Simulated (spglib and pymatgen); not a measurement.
Space group P-3m1 (No. 164); a = 6.074 Å, b = 6.074 Å, c = 7.872 Å, α = 90.00°, β = 90.00°, γ = 120.00°

```csv
atom,site,symmetry,x,y,z
Rb,2d,3m.,0.6667,0.3333,0.3113
Rb,1a,-3m.,0.0000,0.0000,0.0000
Ho,1b,-3m.,0.0000,0.0000,0.5000
V,2d,3m.,0.3333,0.6667,0.2518
O,2d,3m.,0.3333,0.6667,0.0385
O,6i,.m.,0.1750,0.3500,0.3299
```

**Question.** Treat the ions as point charges Rb +1, Ho +3, V +5, O -2: what are the Madelung potentials and the lattice sum per formula unit?

**Answer.** Ewald energy -526.49 eV per Rb3HoV2O8 (-50799 kJ/mol). Potentials: Rb (2d) -9.29 V, Rb (1a) -10.63 V, Ho (1b) -31.56 V, V (2d) -52.06 V, O (2d) 24.29 V, O (6i) 25.94 V (zero of potential: the cell average). This is the point-charge term alone, without repulsion, polarisation or covalency.

Coordinates from mp-1209368 of the Materials Project (computed, not measured). Analysis: spglib and pymatgen, 0.01 Å.
